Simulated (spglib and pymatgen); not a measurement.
```
CELL_PARAMETERS angstrom
     -1.67010     1.67010     5.33469
      1.67010    -1.67010     5.33469
      1.67010     1.67010    -5.33469
ATOMIC_POSITIONS crystal
  Sc 0.65231 0.65231 0.00000
  Sc 0.34769 0.34769 0.00000
  B  0.00000 0.00000 0.00000
  C  0.86153 0.86153 0.00000
  C  0.13847 0.13847 0.00000
```

Question: Write the same structure as an XYZ file.

Answer: 
```xyz
5
Lattice="-1.6701 1.6701 5.3347 1.6701 -1.6701 5.3347 1.6701 1.6701 -5.3347" Properties=species:S:1:pos:R:3 pbc="T T T"
Sc     0.0000     0.0000     6.9597
Sc     0.0000     0.0000     3.7096
B      0.0000     0.0000     0.0000
C      0.0000     0.0000     9.1920
C      0.0000     0.0000     1.4774
```

Structure: Materials Project mp-10343, relaxed with DFT. By spglib and pymatgen, symprec 0.01 Å.
